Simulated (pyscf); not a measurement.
Single points on ωB97X-D3(BJ)/def2-SVP structures (PySCF, gas phase).

### Question
Estimate by transition-state theory the rate constant of F–Nb(F)(F)(F)–F + H₃C–Si(CH₃)(CH₃)–Cl → F–Nb(F)(F)(F)–Cl + H₃C–Si(CH₃)(CH₃)–F (singlet surface; F–Nb, Cl–Si broken, Cl–Nb, F–Si formed) at 298 K, with ωB97M-D3(BJ)/def2-TZVP energies (ideal gas, 1 atm, RRHO with modes under 100 cm⁻¹ raised to 100, one conformer, R ln 2 for chiral ones without a mode under 150 cm⁻¹; no tunnelling).

### Answer
The electronic barrier is 9.9 kcal/mol and the thermal terms add +13.2, so ΔG‡ = 23.1 kcal/mol. With k_BT/h = 6.21e+12 s⁻¹ and RT = 0.592 kcal/mol, and a volume of 4.06e-20 cm³ per molecule at 1 atm, k = 2.8e-24 cm³ molecule⁻¹ s⁻¹. Wigner's tunnelling factor for 192i cm⁻¹ would be 1.04. A shift of 1 kcal/mol in the barrier changes k by a factor 5.4. On the reactant side the descent ends in an adduct with a Cl–Nb contact, 14.2 kcal/mol under the separated species and 20.4 kcal/mol under the saddle at ωB97X-D3(BJ)/def2-TZVP. On the product side the descent ends in an adduct with a F–Nb contact (not fully relaxed), 15.3 kcal/mol under the separated species and 24.3 kcal/mol under the saddle at ωB97X-D3(BJ)/def2-TZVP. What is counted as formed (Cl–Nb) is already present as a longer contact in the reactant adduct; forming that adduct is a step of its own. What is counted as broken (F–Nb) persists as a longer contact in the product adduct; parting that adduct is a step of its own. At ωB97X-D3(BJ)/def2-TZVP the barrier from the zero used here is 6.2 kcal/mol. This is the saddle that the search found; another between the same sides may lie lower. Elements past Kr carry the def2 core potentials, without spin-orbit coupling.
